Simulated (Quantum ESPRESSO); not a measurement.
```
CELL_PARAMETERS angstrom
      0.00000     4.85882     4.85882
      4.85882     0.00000     4.85882
      4.85882     4.85882     0.00000
ATOMIC_POSITIONS crystal
  Cs 0.75000 0.75000 0.75000
  Cs 0.25000 0.25000 0.25000
  Cs 0.50000 0.50000 0.50000
  In 0.00000 0.00000 0.00000
  F  0.78591 0.21409 0.21409
  F  0.21409 0.78591 0.78591
  F  0.21409 0.78591 0.21409
  F  0.78591 0.21409 0.78591
  F  0.21409 0.21409 0.78591
  F  0.78591 0.78591 0.21409
```
The geometry is a computed Materials Project entry, not a measured one. It is Cs3InF6 in Fm-3m; whether this form has been observed was not checked. Stability against distortions was not tested. Forces on the atoms reach 0.22 eV/Å at this level.

With PBE (a modified build of Quantum ESPRESSO; gradients by PAW reconstruction on its ground state; JTH PAW datasets, 22.5 Ha):

```json
[
 {"quantity": "Vzz F (a.u.)", "PBE": "0.662"}
]
```

Cores are frozen. Against all-electron runs on small test molecules, this scheme's |Vzz| missed by −6 to +4 % (−29 % in KF) on F.

Problem. What does the LDA, on its own JTH datasets and the same geometry, give?

Solution. 
```
quantity        LDA  LDA − PBE
------------  -----  ---------
Vzz F (a.u.)  0.678     +0.015
```

As single numbers, gradients under 0.02 a.u. lie near what cutoff and mesh leave (some 0.003 a.u. in our sweeps).
